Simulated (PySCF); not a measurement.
Gas-phase reaction: Ga₂O + 3 H₂ → 2 GaH₃ + O

Computed with PySCF and rigid-rotor harmonic-oscillator thermochemistry at 1 bar. † marks an energy on the PBE0/def2-TZVP geometry and frequencies. CCSD(T) freezes the core. Open shells (unrestricted): O (multiplicity 3, electronic degeneracy 9); the rest are closed-shell singlets. Spin-orbit splitting is ignored; it lowers the true energy and changes the entropy of O. B3LYP is the form with VWN-RPA correlation. Ga: all electrons, no relativistic terms. GaH₃: computed as isolated molecules; such fragments, hydroxides, amides, oligomers or adducts are transient or little studied in the gas. CCSD(T) isn't extrapolated to the basis-set limit; its ΔH°(298 K) is 551.9 kJ in def2-SVP and 580.6 kJ in def2-TZVPP. The harmonic model lacks anharmonicity and excited electronic states, which grow with temperature; levels with a mode under 35 cm⁻¹ are left out. Soft modes under 120 cm⁻¹ make the harmonic entropy rough for Ga₂O.

ΔH° and ΔS° at 298 K: B3LYP/def2-TZVP† 630 kJ, -80 J/K; CCSD(T)/def2-TZVPP† 581 kJ, -80 J/K; HF/def2-TZVP† 351 kJ, -80 J/K.

**Question.** With the heat capacities included, give log10 K (1 bar) at 1000, 1200, 1600, 1800, 2000 K from B3LYP/def2-TZVP†, CCSD(T)/def2-TZVPP†, HF/def2-TZVP†.

**Answer.** 
| T (K) | B3LYP/def2-TZVP† | CCSD(T)/def2-TZVPP† | HF/def2-TZVP† |
|---|---|---|---|
| 1000 | -37.6 | -35.1 | -23.1 |
| 1200 | -32.2 | -30.1 | -20.1 |
| 1600 | -25.4 | -23.8 | -16.3 |
| 1800 | -23.1 | -21.6 | -15.0 |
| 2000 | -21.2 | -19.9 | -13.9 |
